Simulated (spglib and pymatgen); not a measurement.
```cif
data_Al4Li4
_chemical_formula_sum 'Li4 Al4'
_space_group_name_H-M_alt 'P63/mmc'
_space_group_IT_number 194
_space_group_name_Hall '-P 6c 2c'
_cell_length_a 4.46800
_cell_length_b 4.46800
_cell_length_c 8.60410
_cell_angle_alpha 90.000
_cell_angle_beta 90.000
_cell_angle_gamma 120.000
loop_
_atom_site_label
_atom_site_type_symbol
_atom_site_symmetry_multiplicity
_atom_site_Wyckoff_symbol
_atom_site_fract_x
_atom_site_fract_y
_atom_site_fract_z
_atom_site_occupancy
Li1 Li 4 f 0.66667 0.33333 0.08362 1
Al1 Al 2 b 0.00000 0.00000 0.25000 1
Al2 Al 2 c 0.33333 0.66667 0.25000 1
```

### Question
What layers does a cut along (001) meet, and what is the surface unit cell?

### Answer
Surface mesh 4.468 Å × 4.468 Å, angle 120.0°, area 17.29 Å². The stacking repeats (up to a lateral shift) every 8.604 Å. Layers (atoms within 0.1 Å grouped), per mesh:

```json
[
 {"layer": "1", "height (Å)": "0.00", "atoms": "Li", "gap to next (Å)": "1.43"},
 {"layer": "2", "height (Å)": "1.43", "atoms": "Al2", "gap to next (Å)": "1.43"},
 {"layer": "3", "height (Å)": "2.86", "atoms": "Li", "gap to next (Å)": "1.44"},
 {"layer": "4", "height (Å)": "4.30", "atoms": "Li", "gap to next (Å)": "1.43"},
 {"layer": "5", "height (Å)": "5.73", "atoms": "Al2", "gap to next (Å)": "1.43"},
 {"layer": "6", "height (Å)": "7.17", "atoms": "Li", "gap to next (Å)": "1.44"}
]
```

The structure is the DFT-relaxed one (GGA, GGA+U or r2SCAN) of Materials Project entry mp-1079240. Worked out with spglib and pymatgen to 0.01 Å.
